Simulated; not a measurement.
An unreduced description of a crystal follows.

```yaml
crystal:
  lattice:
    - [0.00000, 2.41140, 2.41140]
    - [4.82279, 2.41140, 2.41140]
    - [0.00000, 4.82279, 0.00000]
  atoms:
    - { symbol: Ru, position: [0.29500, 0.71238, 0.80175] }
    - { symbol: Ru, position: [0.79500, 0.21238, 0.30175] }
    - { symbol: Si, position: [0.79500, 0.21238, 0.80175] }
    - { symbol: Si, position: [0.29500, 0.71238, 0.30175] }
```

**Question.** Find the space group, the conventional cell and the occupied Wyckoff positions.

**Answer.** Cubic, point group m-3m, Pearson symbol cF8, rock salt structure; the primitive cell holds 2 atoms. Sites, in one of the equivalent choices of origin:

Space group Fm-3m (No. 225); a = b = c = 4.823 Å, α = β = γ = 90.00°

```csv
atom,site,symmetry,x,y,z
Si,4a,m-3m,0.0000,0.0000,0.0000
Ru,4b,m-3m,0.5000,0.5000,0.5000
```

Relaxed structure: HSE06, not spin-polarised, no dispersion term. These elements were put into this structure type; it need not be a real phase. (spglib and pymatgen; tolerance 0.01 Å.)
